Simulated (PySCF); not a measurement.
Gas-phase reaction: GeO + NO ⇌ GeO2 + N

Energies from PySCF, thermal terms from the rigid-rotor harmonic-oscillator model, ideal gas at 1 bar. † marks an energy on the PBE0/def2-TZVP geometry and frequencies; other levels use their own. CCSD(T) freezes the core. 6-31G* has spherical d functions here. Open shells (unrestricted): NO (multiplicity 2, electronic degeneracy 4), N (multiplicity 4); the rest are closed-shell singlets. Spin-orbit splitting is ignored; it lowers the true energy and changes the entropy of NO. B3LYP is the form with VWN-RPA correlation. Ge: all electrons, no relativistic terms. GeO2: computed as isolated molecules; such fragments, hydroxides, amides, oligomers or adducts are transient or little studied in the gas. CCSD(T) isn't extrapolated to the basis-set limit; its ΔH°(298 K) is 328.4 kJ in def2-SVP and 302.2 kJ in def2-TZVPP. The harmonic model lacks anharmonicity and excited electronic states, which grow with temperature; levels with a mode under 35 cm⁻¹ are left out. Warning, large T1 diagnostic: GeO, GeO2 (CCSD(T)/def2-SVP†).

| level | ΔE electronic, kJ | ΔH°(298 K), kJ | ΔS°(298 K), J/K | ΔG°(1200 K), kJ |
|---|---|---|---|---|
| B3LYP/6-31G* | 381 | 377 | -35 | 411 |
| CCSD(T)/def2-SVP† | 332 | 328 | -37 | 364 |
| PBE0/def2-QZVP† | 341 | 338 | -37 | 374 |
| PBE0/def2-SVP† | 369 | 366 | -37 | 402 |
| LDA/def2-TZVP† | 387 | 383 | -37 | 419 |
| ωB97X-V/def2-TZVP† | 356 | 353 | -37 | 389 |
ΔH° is lowest at CCSD(T)/def2-SVP† and highest at LDA/def2-TZVP†. No reference value is set beside these.
